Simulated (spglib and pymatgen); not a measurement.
Total pair distribution g(r) of the ideal crystal, all pairs weighted alike, broadened by a Gaussian of σ = 0.08 Å:

```csv
r (Å),g(r)
1.2,0.00
1.3,0.05
1.4,0.69
1.5,2.74
1.6,3.32
1.7,1.12
1.8,0.09
1.9,0.06
2.0,0.31
2.1,0.33
2.2,0.08
2.3,0.06
2.4,0.24
2.5,0.35
2.6,1.41
2.7,3.55
2.8,3.00
2.9,1.54
3.0,0.58
3.1,0.07
3.2,0.00
3.3,0.00
3.4,0.05
3.5,0.45
3.6,1.03
3.7,1.27
3.8,1.76
3.9,2.64
4.0,2.41
4.1,1.34
4.2,0.52
4.3,0.38
4.4,0.54
4.5,0.68
4.6,1.14
4.7,0.67
4.8,0.21
4.9,0.30
5.0,0.52
5.1,1.46
5.2,2.23
5.3,2.11
5.4,1.50
5.5,0.69
5.6,0.55
5.7,1.11
5.8,1.01
5.9,0.70
6.0,1.00
```

### Question
To which candidate does the pair distribution belong?
A. TbNiC2, Amm2 (No. 38), a = 3.6217 Å, b = 4.4841 Å, c = 5.9937 Å, α = β = γ = 90.00°
B. TbCBr, C2/m (No. 12), a = 7.0202 Å, b = 3.7998 Å, c = 10.3232 Å, α = γ = 90.00°, β = 99.36°
C. Tb(BC)2, P4/mbm (No. 127), a = b = 5.3370 Å, c = 3.6044 Å, α = β = γ = 90.00°
D. TbFeC2, Amm2 (No. 38), a = 3.6442 Å, b = 4.5380 Å, c = 5.9727 Å, α = β = γ = 90.00°

### Answer
C, Tb(BC)2, P4/mbm (No. 127), a = b = 5.3370 Å, c = 3.6044 Å, α = β = γ = 90.00°

Other candidates: TbNiC2, DFT-relaxed, Materials Project mp-3061; TbFeC2, DFT-relaxed, Materials Project mp-999122; TbCBr, DFT-relaxed, Materials Project mp-1025023.

The structure is the DFT-relaxed one (GGA, GGA+U or r2SCAN) of Materials Project entry mp-10854. Worked out with spglib and pymatgen to 0.01 Å.
